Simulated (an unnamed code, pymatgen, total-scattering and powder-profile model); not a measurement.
# Which form of ZnMo?

Calculated pattern (pymatgen): kinematic powder X-ray diffraction, neutral independent atoms without anomalous dispersion, Lorentz-polarisation factor of an unpolarised beam without monochromator, isotropic B of 1.23 Å² (Mo) and 1.28 Å² (Zn).

Reference patterns for Mo Kα (mean) X-rays, λ = 0.71073 Å (the strongest 22 lines at most, each phase's strongest in the range = 100):

A. ZnMo: P4/nmm, a = 2.648 Å, c = 8.619 Å, 4 atoms in the cell, 8.87 g/cm³.

| 2θ (°) | d (Å) | I | hkl |
| --- | --- | --- | --- |
| 4.73 | 8.6186 | 4.1 | 001 |
| 9.46 | 4.3093 | 0.3 | 002 |
| 14.21 | 2.8729 | 2.4 | 003 |
| 16.14 | 2.5309 | 3.1 | 101 |
| 18.13 | 2.2559 | 100.0 | 102 |
| 18.99 | 2.1546 | 20.9 | 004 |
| 21.03 | 1.9469 | 0.0 | 103 |
| 21.88 | 1.8722 | 28.0 | 110 |
| 22.40 | 1.8295 | 0.3 | 111 |
| 23.80 | 1.7237 | 0.1 | 005 |
| 23.89 | 1.7171 | 0.1 | 112 |
| 24.55 | 1.6712 | 0.3 | 104 |
| 26.19 | 1.5685 | 1.4 | 113 |
| 28.48 | 1.4446 | 1.8 | 105 |
| 28.65 | 1.4364 | 0.1 | 006 |
| 29.13 | 1.4132 | 19.5 | 114 |
| 31.14 | 1.3238 | 7.9 | 200 |
| 31.52 | 1.3085 | 0.1 | 201 |
| 32.55 | 1.2681 | 0.1 | 115 |
| 32.70 | 1.2626 | 11.7 | 106 |
| 33.55 | 1.2312 | 0.4 | 007 |
| 34.38 | 1.2023 | 0.6 | 203 |

B. ZnMo: Fm-3m, a = 5.079 Å, 8 atoms in the cell, 8.18 g/cm³.

d 2.932 Å (4.9, 111), d 2.539 Å (100, 200), d 1.796 Å (68, 220), d 1.531 Å (2.0, 311), d 1.466 Å (22, 222), d 1.270 Å (9.3, 400)

All phases are invented structures, not known compounds.

Simulated profile: kinematic lines, pseudo-Voigt shape with a Gaussian part from the instrument and a Lorentzian part 0.9λ/(D cos θ) + 4ε tan θ from the sample; no absorption or asymmetry.

The scan: Cu Kα1+Kα2 X-rays, λ = 1.5406 Å (Kα1); 5° to 90° in steps of 0.02°; instrument width H² = U tan²θ + V tan θ + W with U = 0.0177, V = -0.00156, W = 0.00844 deg²; strongest peak 10000 counts, Poisson noise, background 1 % of it at low angle. Picked peaks:

```csv
2θ (°),height
30.473,5.4
35.329,100.0
50.814,48.7
60.394,1.1
63.401,12.8
74.701,4.2
85.422,9.7
```

Each line has a Kα2 partner, which isn't picked apart here.

Q: Which form is this?

B (ZnMo, Fm-3m): its lines 111 (d = 2.932 Å) at 30.47°, 220 (d = 1.796 Å) at 50.81°, 222 (d = 1.466 Å) at 63.40° and 420 (d = 1.136 Å) at 85.42° stand free of the others.

The sample is form B alone (microstrain 0.0005).

Measured cost of this study's runs, whether or not they are used above (ZnMo), all on 4 threads of AMD EPYC 7B13 (Zen 3), shared host:

| program | run | level | atoms | k-mesh | cutoff | runs | wall time |
| --- | --- | --- | --- | --- | --- | --- | --- |
| pymatgen | X-ray powder pattern | – | – | – | – | 2 | 1.5 s each |
| unnamed code | cell relaxation | PBE | 4 | 10×10×3 | 420 eV | 1 | 9.7 s |
| unnamed code | cell relaxation | PBE | 2 | 10×10×10 | 420 eV | 1 | 3.1 s |

[Logs are printed without paths, hosts, clocks, repeated set-up lines and the standing remarks that a program may print on its own settings, such as how far it seeks lower states.]

[A formula made up here can match a known compound.]
